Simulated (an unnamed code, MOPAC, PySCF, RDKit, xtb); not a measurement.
Noncovalent pair: FH2Sb (SMILES [F][SbH2]) (first 4 atoms) with FH2Sb (SMILES [F][SbH2]); geometry from B3LYP-D3(BJ)/def2-TZVP, rigid monomers moved along the line of their centres of mass till F1···Sb6 is 3.31 Å.
(charge 0, multiplicity 1):
```xyz
8

F      1.004    -0.029     0.913
Sb    -0.707    -0.009    -0.048
H     -1.148    -1.595     0.441
H      0.040    -0.657    -1.468
F     -0.895     0.106     3.254
Sb     0.782    -0.259     4.206
H      0.902    -1.876     3.642
H     -0.086    -0.810     5.598
```

Interaction energies are E(AB) − E(A) − E(B) at the monomers' geometry in the complex; basis-set methods are counterpoise corrected. RDKit's UFF carries no charges.

Frozen-core correlation. Filled d and f shells under p-block atoms count as core. CBS: X⁻³ extrapolation of the correlation energy, Hartree–Fock from the larger set. The state reached by PM3, PM6 isn't checked.

The values were computed with the unnamed code (Gaussian orbitals); MOPAC for PM3, PM6 (differences of heats of formation); PySCF for the dispersion terms; RDKit for the force fields; xtb for the GFN methods. Each number belongs to the level named beside it. In def2 rows elements past Kr take small-core potentials, without spin–orbit coupling.

```csv
level,interaction energy (kcal/mol)
UFF,-0.35
GFN-FF,-2.85
PM3,-0.48
PM6,-5.23
HF/def2-TZVPPD,-4.73
B3LYP-D3(BJ)/def2-TZVPPD,-6.71
PBE0/def2-TZVPPD,?
"MP2/CBS(def2-SVPD, def2-TZVPPD)",-5.83
CCSD(T)/def2-SVPD,-5.75
```

Question: What belongs in the gaps?

Answer: 
- PBE0/def2-TZVPPD, interaction energy (kcal/mol): -4.63

The unnamed code is an electronic-structure program.
